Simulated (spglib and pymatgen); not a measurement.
GdBRh₃ in Pm-3m

Space group Pm-3m (No. 221); a = 4.1965 Å, b = 4.1965 Å, c = 4.1965 Å, α = 90.00°, β = 90.00°, γ = 90.00°

| atom | site | symmetry | x | y | z |
|---|---|---|---|---|---|
| Gd | 1a | m-3m | 0.0000 | 0.0000 | 0.0000 |
| B | 1b | m-3m | 0.5000 | 0.5000 | 0.5000 |
| Rh | 3c | 4/mm.m | 0.0000 | 0.5000 | 0.5000 |

Generate every atomic position in the conventional cell.

5 atoms, in fractional coordinates:

```
atom       x       y       z
----  ------  ------  ------
Gd    0.0000  0.0000  0.0000
B     0.5000  0.5000  0.5000
Rh    0.0000  0.5000  0.5000
Rh    0.5000  0.0000  0.5000
Rh    0.5000  0.5000  0.0000
```

Coordinates from mp-19840 of the Materials Project (computed, not measured). Worked out with spglib and pymatgen to 0.01 Å.
